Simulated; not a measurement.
Zero-point energy: PBE against PBE0 for 7 period-3 main-group species (kcal/mol; each level at its own relaxed geometries; where no basis is named, def2-SVP; DFT functionals carry a dispersion term only where D3 is named).

```csv
species,quantity,PBE
"Al2(mu-F)2Cl4, singlet",harmonic zero-point energy,8.43
"[H7O7Si2]+, singlet",harmonic zero-point energy,62.48
"SiH(NMe2)3, singlet",harmonic zero-point energy,156.26
"Si(Me)2(OMe)2, singlet",harmonic zero-point energy,96.48
"Al2(mu-OMe)2(OH)4, singlet",harmonic zero-point energy,86.69
"Si(OMe)4, singlet",harmonic zero-point energy,104.04
"Si(Vi)(OMe)3, singlet",harmonic zero-point energy,103.83
```

Predict the sign and size of the difference between PBE and PBE0 for these rows.

Over these rows PBE lies above PBE0 in 0 and below it in 7. Mean signed difference -3.23 kcal/mol (median -3.28), mean absolute 3.23 kcal/mol. Range: -5.51 (SiH(NMe2)3, singlet) to -0.32 (Al2(mu-F)2Cl4, singlet); the mean absolute value is 3.5 % of the mean PBE0 value.

```tsv
species	quantity	PBE	PBE0	PBE − PBE0
Al2(mu-F)2Cl4, singlet	harmonic zero-point energy	8.43	8.75	-0.32
[H7O7Si2]+, singlet	harmonic zero-point energy	62.48	65.17	-2.69
SiH(NMe2)3, singlet	harmonic zero-point energy	156.26	161.77	-5.51
Si(Me)2(OMe)2, singlet	harmonic zero-point energy	96.48	99.76	-3.28
Al2(mu-OMe)2(OH)4, singlet	harmonic zero-point energy	86.69	89.83	-3.14
Si(OMe)4, singlet	harmonic zero-point energy	104.04	107.89	-3.85
Si(Vi)(OMe)3, singlet	harmonic zero-point energy	103.83	107.63	-3.80
```

PBE0 is itself an approximate functional, so these are differences between two approximations. How the rows were picked: each rests on the lowest structure that PBE0 found for a species, here main-group singlets alone, and only if it has the bonds drawn (isomer and cluster sets apart). 32 such values of this class stand on points that pass the checks (modes over 15 cm⁻¹, clear bonding, no singlet with degenerate open orbitals and, where defined, T1 under 0.022 for singlets or 0.03 for open shells and <S²> within 0.1 of the pure value); species with a large T1 in CCSD(T) are not taken. For 31 of them PBE reaches like points (same bonds, angles within 12°, torsions within 30°, angle sums at three-coordinate atoms within 8°) that pass too; the other 1 are left out, so the spread may be understated. These 7, one a species, are a random draw from those not tabulated elsewhere. Differences are taken before rounding.
